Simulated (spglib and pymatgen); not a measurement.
Space group Pm-3m (No. 221); a = b = c = 3.8446 Å, α = β = γ = 90.00°

```csv
atom,site,symmetry,x,y,z
Nd,1b,m-3m,0.5000,0.5000,0.5000
Cd,1a,m-3m,0.0000,0.0000,0.0000
```

In a 2×2×2 supercell of the conventional cell, repeated periodically, the Nd atom at (0.5000, 0.5000, 0.5000) of the first cell is removed; no atom relaxes.

Task: What space group results, and how do the sites split?

Result: Cubic, point group m-3m (order 48, from 48), Pearson symbol cP15. Geometry alone; nothing is said of energy. Sites in one of the equivalent settings:

Space group Pm-3m (No. 221); a = b = c = 7.6892 Å, α = β = γ = 90.00°

| atom | site | symmetry | x | y | z |
|---|---|---|---|---|---|
| Nd | 3d | 4/mm.m | 0.0000 | 0.0000 | 0.5000 |
| Nd | 3c | 4/mm.m | 0.0000 | 0.5000 | 0.5000 |
| Nd | 1b | m-3m | 0.5000 | 0.5000 | 0.5000 |
| Cd | 8g | .3m | 0.2500 | 0.2500 | 0.2500 |

Structure: Materials Project mp-1059, relaxed with DFT. (spglib and pymatgen; tolerance 0.01 Å.)
